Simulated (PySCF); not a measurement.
Gas-phase reaction: 2 Al(OH)₃ → Al₂H₆ + 6 O

Energies from PySCF, thermal terms from the rigid-rotor harmonic-oscillator model, ideal gas at 1 bar. † marks an energy on the PBE0/def2-TZVP geometry and frequencies; other levels use their own. 6-31G* has spherical d functions here. Open shells (unrestricted): O (multiplicity 3, electronic degeneracy 9); the rest are closed-shell singlets. Spin-orbit splitting is ignored; it lowers the true energy and changes the entropy of O. B3LYP is the form with VWN-RPA correlation. Al(OH)₃, Al₂H₆: computed as isolated molecules; such fragments, hydroxides, amides, oligomers or adducts are transient or little studied in the gas. The harmonic model lacks anharmonicity and excited electronic states, which grow with temperature; levels with a mode under 35 cm⁻¹ are left out.

ΔH° and ΔS° at 298 K: B3LYP/def2-TZVP† 3456 kJ, 638 J/K; BLYP/def2-TZVP† 3529 kJ, 638 J/K; HF/6-31G* 2027 kJ, 642 J/K; PBE/def2-TZVP† 3627 kJ, 638 J/K; PBE0/def2-SVP† 3383 kJ, 638 J/K.

Q: With the heat capacities included, give log10 K (1 bar) at 800, 1000, 1400, 1600, 2000 K from B3LYP/def2-TZVP†, BLYP/def2-TZVP†, HF/6-31G*, PBE/def2-TZVP†, PBE0/def2-SVP†.

A: 
| T (K) | B3LYP/def2-TZVP† | BLYP/def2-TZVP† | HF/6-31G* | PBE/def2-TZVP† | PBE0/def2-SVP† |
|---|---|---|---|---|---|
| 800 | -192.1 | -196.9 | -98.6 | -203.3 | -187.3 |
| 1000 | -146.9 | -150.7 | -72.0 | -155.8 | -143.0 |
| 1400 | -95.1 | -97.9 | -41.6 | -101.5 | -92.4 |
| 1600 | -78.9 | -81.3 | -32.0 | -84.5 | -76.5 |
| 2000 | -56.2 | -58.1 | -18.7 | -60.7 | -54.3 |
